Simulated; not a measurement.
# What BaLiGe (built on the sites of a database entry of BaLiSi) distorts into, part 3 of 3

Aim: this structure of BaLiGe (built on the sites of a database entry of BaLiSi) is to be tested for unstable modes, and one is followed downhill.

DFT PBE+D4, scalar-relativistic, plane waves, PAW.

So far. Step 5 (Energy along the mode, all amplitudes (two of the runs …): The lowest of the steps tried is at 0.45 Å, 34.4 meV/atom below the parent; the bottom of the well need not coincide with a step. Step 7 (The new phase in its own primitive cell): The largest force component left is 0.56 meV/Å and the pressure is -0.006 GPa, within the tolerances set. The cell now holds 26.46 Å³/atom. The relaxed cell has a, b, c = 4.944, 7.715, 8.325 Å (conventional setting).

The structure was built from a prototype and need not be the compound's stable phase.

**8. Modes of the new phase, k-mesh 8×8×8**

A relaxed structure may still be a saddle point, so its zone-centre modes are computed. No field response is asked, since the mesh shows no gap.

Input file input.yaml:

```yaml
crystal:
  lattice:
    - [-2.4722248515, 3.8572961541, 4.1627244868]
    - [2.4722248515, -3.8572961541, 4.1627244868]
    - [2.4722248515, 3.8572961541, -4.1627244868]
  atoms:
    - { symbol: Ba, position: [0.2960312054, 0.2960312054, 0.0] }
    - { symbol: Ba, position: [0.8772276999, 0.3772276999, 0.5] }
    - { symbol: Li, position: [0.294539913, 0.9994554071, 0.2950845059] }
    - { symbol: Li, position: [0.7043709012, 0.9994554071, 0.7049154941] }
    - { symbol: Ge, position: [0.8450796001, 0.6639151403, 0.1811644598] }
    - { symbol: Ge, position: [0.4827506804, 0.6639151403, 0.8188355402] }
kpoints:
  mp_grid: { grid: [8, 8, 8] }
hamiltonian:
  xc: pbe
  dispersion: d4
scf:
  occupations: { method: methfessel_paxton, width: 0.2 }
output:
  eigenvalues: true
phonons:
  method: dfpt
```

Started as:

```sh
> dft run input.yaml --threads 4 --pin off --max-ram 14336MiB --backend cpu --events-out ev --progress --plain --runs-dir out
```

Numbers of over 12 decimals in the logs are rounded to 6 here.

Log:

```text
zone centre: on kpoints.mp_grid the ground state, and the responses unless they are solved on pairs of k-points, stand on 150 of the mesh's 512 k-points, reduced under 2 symmetry operations, with k and −k counted as one. Each operation leaves every solved displacement unchanged or reverses it
[...]
Crystal: 6 atoms, lattice volume = 158.785 Å³
Basis set: ecut = 420 eV, 3097 PW (Γ), exchange–correlation on 90×90×90 points (8 copies of the dense FFT grid, shifted against one another)
Bands: 33, of which v1, the nominal top of the filled ones, is band 27 counted from 1 (26 counted from 0)
Symmetry: 4 space group operations
k-points: 150 of 512 (irreducible under 2 space group operations, time reversal used)
[...]
SCF iter   1: F=—  HF=-20901.965064 eV  |F-HF|=—  |Δ(HF+E_count)|=         —  Δρ=1.72e-3  dr2=8.59e-3  ethr=1.77e-3  ⟨swp⟩=9.2  Hψ=22875  notcnv=0
[...]
SCF iter  11: F=-20901.964233 eV  HF=-20901.964233 eV  |F-HF|=0.00e0  |Δ(HF+E_count)|=  3.64e-12  S|Δr|=    0.00e0  Δρ=3.48e-8  dr2=4.65e-12  ethr=1.00e-12  ⟨swp⟩=6.4  Hψ=26211  notcnv=0
SCF 1 converged in 11 iterations: F = -20901.964233 eV  dr2 = 4.65e-12
[...]
DFPT response loops at Γ: preconditioner auto → Kerker (q_TF=auto, 2.279 Å⁻¹) (partly filled bands, converged f_vac=0.000); β = 1.00, the filter's whole step (`scf.mixing.beta` (0.50) is not read by the response loops under this deck's `scf.mixing.preconditioner`; to damp them name `kerker` or `kerker_dos`, under which they read `scf.mixing.beta`, and type it under 1.00, their step now; both keys bind the ground state too); Broyden in place of MSR1
SCF converged after 11 iterations
[...]
Free energy (F): -20901.964233 eV
[...]
Internal energy: -20901.971782 eV  (E = F + TS)
E sigma→0 (E₀):  -20901.966120 eV
Entropy (-TS):   0.007549 eV (1.258 meV/atom)
Fermi energy:    7.775954 eV
[...]
--- Band table (eV; the first three rows and the last of 150) ---
  k-point 0: bands = [... 23 lower, 6.2638, 6.3784, 6.5531, 6.7575, 7.9344, 8.5469, 9.2357, 10.1874, ... 2 higher]
  k-point 1: bands = [... 23 lower, 6.0912, 6.2547, 6.4945, 7.1830, 8.0481, 8.6610, 9.2842, 9.8011, ... 2 higher]
  k-point 2: bands = [... 23 lower, 5.9665, 6.2005, 6.6376, 7.2925, 8.2757, 8.6330, 9.1042, 9.4139, ... 2 higher]
  k-point 149: bands = [... 23 lower, 5.3770, 6.7997, 7.8488, 7.9225, 7.9567, 9.2763, 9.3829, 9.4514, ... 2 higher]
--- Phonons (Γ-DFPT): 12 representative perturbations + reference, on 150 of 512 k-points (Σ response iterations 47) ---
  k mesh reduced under 2 symmetry operations, with k and −k counted as one. Each operation leaves every solved displacement unchanged or reverses it
  ASR residual: 1.288e-5 → 0.000e0 eV/Å²; symmetrization residual: 2.050e-6 eV/Å²
[...]
ASR residual per site (eV/Å²): 1.08e-5 1.07e-5 3.65e-6 3.65e-6 1.29e-5 1.29e-5
  Γ frequencies (cm⁻¹): 0.00 0.00 0.00 57.75 63.03 72.84 92.16 98.74 118.97 119.19 120.71 150.19 218.07 264.68 295.72 298.23 305.79 318.08
  non-analytic LO–TO correction: not included (Born effective charges unavailable; polar crystals: no LO–TO splitting at Γ)
```

Run time: 4.6 min. Hardware: 4 threads of Intel Xeon Platinum 8488C (Sapphire Rapids), shared host; peak memory 3.2 GiB.

This step gave:

```yaml
sum_rule_residual_before_enforcement: 1.29e-5 eV/Å²
point_group: mm2
highest_optical_mode_at_the_zone_centre_no_lo_to_term: 318.1 cm⁻¹
lowest_optical_zone_centre_mode: 57.75 cm⁻¹
```

Patterns of degenerate modes are one choice out of their space. Modes at Γ, with each element's share of the kinetic energy:

```
mode  frequency (cm⁻¹)  symmetry  Ba %  Li %  Ge %
   1               0.0  acoustic    63     3    33
   2               0.0  acoustic    63     3    33
   3               0.0  acoustic    63     3    33
   4              57.8        B2    86     4    10
   5              63.0        B1    87     0    13
   6              72.8        A1    90     3     7
   7              92.2        B2    29     1    70
   8              98.7        A2     0     2    98
   9             119.0        B1    49     1    50
  10             119.2        A1    34     1    65
  11             120.7        B2    15     0    85
  12             150.2        A1     9     0    91
  13             218.1        B2     5    94     1
  14             264.7        A1     2    96     2
  15             295.7        A2     0    98     2
  16             298.2        B2     3    97     0
  17             305.8        B1     1    96     3
  18             318.1        A1     2    97     1
```

Displacements in mode 4 (57.8 cm⁻¹), the largest set to 1:
```
Ba1  0.00  1.00  0.00
Ba2  0.00 -0.74  0.00
Li3  0.00 -0.25 -0.83
Li4  0.00 -0.25  0.83
Ge5  0.00 -0.22  0.34
Ge6  0.00 -0.22 -0.34
```

Displacements in mode 18 (318.1 cm⁻¹), the largest set to 1:
```
Ba1  0.00  0.00 -0.06
Ba2  0.00  0.00  0.01
Li3  0.00 -1.00  0.80
Li4  0.00  1.00  0.80
Ge5  0.00 -0.01 -0.03
Ge6  0.00  0.01 -0.03
```

Before it was imposed, the acoustic sum rule was missed by 1.3e-5 eV/Å². Small misses are needed for a sound result but don't prove that mesh and cutoff are converged. The lowest optical mode is real, 57.8 cm⁻¹.

**9. Results**

| Item | Value |
| --- | --- |
| unstable mode of the parent | q = (0, -0.5, -0.5), 105i cm⁻¹ |
| depth at the lowest point sampled | 34.4 meV/atom |
| largest atomic shift at that point | 0.45 Å |
| space group reached (within 0.01 Å) | Imm2 |
| energy gained over the parent (first relaxation, on the mesh of the frozen mode) | 59.7 meV/atom |
| volume per atom, phase reached | 26.5 Å³ |
| lowest optical zone-centre mode, phase reached | 57.8 cm⁻¹ |
| highest optical mode at the zone centre (no LO-TO term), phase reached | 318 cm⁻¹ |

**Reading.** Along this mode the structure falls into Imm2, 59.7 meV/atom below the parent. At the parent's cell the well is 34.43 meV/atom deep on the steps tried, with its lowest point at a shift of 0.45 Å. Relaxing atoms and cell changes the gain by +25.28 meV/atom against the lowest step (energies at zero smearing). The new phase has no imaginary mode at the zone centre of its cell; other wavevectors were not checked. Of the 2 patterns followed to their end from this parent, this one reaches the lowest energy. Each path keeps the symmetry of its pattern, so a lower phase may lie along a pattern not tried. The q mesh stands for a supercell only 7.8 Å across, so branches between the solved wavevectors are rough. With no gap, or one that is small against the smearing, the frequencies hang on the k mesh and the smearing, most of all near Kohn anomalies. The phonon runs are without spin polarisation, although the cell has an odd electron count. Spin-orbit coupling is left out, which can matter for the heavy elements here. In the phonons the program treats the change of the C6 weights of the dispersion term with coordination only in part. The starting cell was built on a prototype and not taken from a measurement, so the phase need not exist.

[Logs are printed without paths, hosts, clocks, repeated set-up lines and the standing remarks that a program may print on its own settings, such as how far it seeks lower states.]

[Hosts, paths, dates, database ids (printed as entryN), source tags and the programs' standing remarks are cut or masked in the printed files.]
